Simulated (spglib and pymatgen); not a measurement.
**Li2MnO3 structure problem**

An unreduced description of a crystal follows.

```yaml
crystal:
  lattice:
    - [1.97857, -1.88814, 4.16679]
    - [-5.04184, 5.16690, -2.20257]
    - [0.95241, -6.67597, 4.43668]
  atoms:
    - { symbol: Li, position: [0.00639, 0.98427, 0.61523] }
    - { symbol: Li, position: [0.00639, 0.98427, 0.11523] }
    - { symbol: Li, position: [0.66764, 0.30677, 0.27648] }
    - { symbol: Li, position: [0.34514, 0.66177, 0.95398] }
    - { symbol: Mn, position: [0.33928, 0.65005, 0.44812] }
    - { symbol: Mn, position: [0.67350, 0.31849, 0.78234] }
    - { symbol: O, position: [0.95432, 0.98427, 0.39497] }
    - { symbol: O, position: [0.34987, 0.62805, 0.19092] }
    - { symbol: O, position: [0.66291, 0.34049, 0.03954] }
    - { symbol: O, position: [0.05846, 0.98427, 0.83549] }
    - { symbol: O, position: [0.30669, 0.62805, 0.68332] }
    - { symbol: O, position: [0.70609, 0.34049, 0.54714] }
```

Task: Find the space group, the conventional cell and the occupied Wyckoff positions.

Result: Monoclinic, point group 2/m, Pearson symbol mS24; the primitive cell holds 12 atoms. Sites, in one of the equivalent choices of origin:

Space group C2/m (No. 12); a = 4.9040 Å, b = 8.4805 Å, c = 4.9842 Å, α = γ = 90.00°, β = 109.44°

```json
[
 {"atom": "Li", "site": "2b", "symmetry": "2/m", "x": "0.0000", "y": "0.5000", "z": "0.0000"},
 {"atom": "Li", "site": "2c", "symmetry": "2/m", "x": "0.5000", "y": "0.5000", "z": "0.5000"},
 {"atom": "Li", "site": "4h", "symmetry": "2", "x": "0.5000", "y": "0.1612", "z": "0.5000"},
 {"atom": "Mn", "site": "4g", "symmetry": "2", "x": "0.0000", "y": "0.1671", "z": "0.0000"},
 {"atom": "O", "site": "4i", "symmetry": "m", "x": "0.2203", "y": "0.0000", "z": "0.2277"},
 {"atom": "O", "site": "8j", "symmetry": "1", "x": "0.2538", "y": "0.3219", "z": "0.2246"}
]
```

The structure is the DFT-relaxed one (GGA, GGA+U or r2SCAN) of Materials Project entry mp-18988. Worked out with spglib and pymatgen to 0.01 Å.
